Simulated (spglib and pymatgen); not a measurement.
```
CELL_PARAMETERS angstrom
      4.48103     0.00000     0.00000
      0.00000     4.07567     0.00000
     -1.74353     0.00000     8.10489
ATOMIC_POSITIONS crystal
  Nd 0.41093 0.75000 0.79849
  Nd 0.58907 0.25000 0.20151
  Si 0.66789 0.75000 0.49261
  Si 0.33211 0.25000 0.50739
  Si 0.96251 0.25000 0.90783
  Si 0.03749 0.75000 0.09217
  Ru 0.88100 0.25000 0.61228
  Ru 0.11900 0.75000 0.38772
```

Task: Give the reciprocal lattice vectors (with 2π) and the volume of the Brillouin zone.

Result: rows in 1/Å:
```
1.4022  0.0000  0.3016
0.0000  1.5416  0.0000
0.0000  0.0000  0.7752
```

Zone volume 1.676 Å⁻³.

Task: Reduce the Γ-centred 10×11×6 Monkhorst–Pack mesh by symmetry and time reversal: how many points are left?

Result: 192 of 660.

Structure: Materials Project mp-28665, relaxed with DFT. Worked out with spglib and pymatgen to 0.01 Å.
